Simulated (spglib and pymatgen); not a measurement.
## ErSiRu₂C in Cmcm

```cif
data_C4Er4Ru8Si4
_chemical_formula_sum 'Er4 Si4 Ru8 C4'
_space_group_name_H-M_alt 'Cmcm'
_space_group_IT_number 63
_space_group_name_Hall '-C 2c 2'
_cell_length_a 3.77719
_cell_length_b 11.15124
_cell_length_c 7.14239
_cell_angle_alpha 90.000
_cell_angle_beta 90.000
_cell_angle_gamma 90.000
loop_
_atom_site_label
_atom_site_type_symbol
_atom_site_symmetry_multiplicity
_atom_site_Wyckoff_symbol
_atom_site_fract_x
_atom_site_fract_y
_atom_site_fract_z
_atom_site_occupancy
Er1 Er 4 c 0.00000 0.54606 0.25000 1
Si1 Si 4 c 0.00000 0.26767 0.25000 1
Ru1 Ru 8 f 0.00000 0.16346 0.55631 1
C1 C 4 a 0.00000 0.00000 0.00000 1
```

**Question.** Decompose the zone-centre vibrations into irreducible representations and say which are IR or Raman active.

**Answer.** Point group mmm, 10 atoms in the primitive cell, 30 modes. Γ = 4Ag + 3B1g + B2g + 4B3g + 2Au + 6B1u + 6B2u + 4B3u. Acoustic: B1u + B2u + B3u. IR active: 5B1u + 5B2u + 3B3u. Raman active: 4Ag + 3B1g + B2g + 4B3g. Silent: 2Au. (Labels as in phonopy's character tables, standard setting.)

Structure: Materials Project mp-1205505, relaxed with DFT. By spglib and pymatgen, symprec 0.01 Å.
